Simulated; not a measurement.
Quick settings and what they miss: CaGe2Rh2 (P1, 5 atoms in the cell)

Self-consistent single point.

```
Ca(GeRh)2
1.0
   -2.07323     2.07323     5.20570
    2.07323    -2.07323     5.20570
    2.07323     2.07323    -5.20570
Ca Ge Rh
1 2 2
Direct
  0.99601   0.00106   0.99984
  0.37618   0.37804   0.00464
  0.62828   0.62902   0.99596
  0.24969   0.74353   0.50032
  0.74984   0.24835   0.49924
```

Computed with r2SCAN, default PAW files made with PBE (plane waves).

Base settings: basis.ecutwfc = 500 eV; kpoints.mp_grid.grid = 4 4 6; hamiltonian.xc = r2scan; hamiltonian.pseudopotentials = {kind: paw} (the program's default PAW files); scf.occupations.method = cold; scf.occupations.width = 0.1 eV.

Tight run (finer mesh or higher cutoff; not a proven limit): basis.ecutwfc: 500 eV → 700 eV; kpoints.mp_grid.grid: 4 4 6 → 6 6 9; scf.convergence.dr2_threshold: default (1e-07 eV) → 1e-09 eV. It gave Fermi level (on the code's own zero) 13.96 eV; pressure 0.33 GPa; largest force (vector length) 0.698 eV/Å.

Quick runs, as changes from the base:
- A: the base itself
- B: basis.ecutwfc: 500 eV → 350 eV; kpoints.mp_grid.grid: 4 4 6 → 4 4 4; scf.occupations.width: 0.1 eV → 0.2 eV
- C: basis.ecutwfc: 500 eV → 250 eV; kpoints.mp_grid.grid: 4 4 6 → 4 4 4; scf.occupations.method: cold → fermi_dirac; scf.occupations.width: 0.1 eV → 0.136 eV; kpoints.mp_grid.shift: default → 0.5 0.5 0.5
- D: basis.ecutwfc: 500 eV → 300 eV; kpoints.mp_grid.grid: 4 4 6 → 3 3 3; kpoints.mp_grid.shift: default → 0.5 0.5 0.5; scf.convergence.dr2_threshold: default (1e-07 eV) → 0.0001 eV
- E: basis.ecutwfc: 500 eV → 400 eV; kpoints.mp_grid.grid: 4 4 6 → 6 6 6; scf.convergence.dr2_threshold: default (1e-07 eV) → 0.0001 eV

Energies are extrapolated to zero smearing width, which holds to low order in the width alone.

Dashes: time of B, C, D, under 30 s.

The count of work is k-points × plane waves × bands × iterations; it is no time. Core times come from one kind of shared machine and are given to one figure; runs under 30 s give none.

Pressures in the table are the program's without its Pulay estimate, at a fixed set of plane waves; the tight run's value above holds the estimate.

The starting cell comes from a database of computed structures (which also holds hypothetical and non-ambient phases and stackings), without a prior relaxation at this level. Its atoms were displaced at random from the sites of space group no. 139. Spin polarisation is off.

| run | energy less tight (meV/atom) | pressure less tight (GPa) | largest miss in a force vector (eV/Å) | count of work / tight | core time / tight (rough) |
|---|---|---|---|---|---|
| A | 3.5 | 0.02 | 0.061 | 0.16 | 0.2 |
| B | 24.3 | -0.98 | 0.019 | 0.065 | – |
| C | 1186.2 | -71.75 | 0.138 | 0.036 | – |
| D | 176.2 | -11.04 | 0.147 | 0.012 | – |
| E | 6.8 | 0.00 | 0.052 | 0.15 | 0.3 |

Among the runs at the tight run's level, the energy misses run from 3.5 to 1186.2 meV/atom.

Left out of this page: 1 run of the series outside the window shown, repeating another row's setting, or not comparable.

Keys are those of the program.
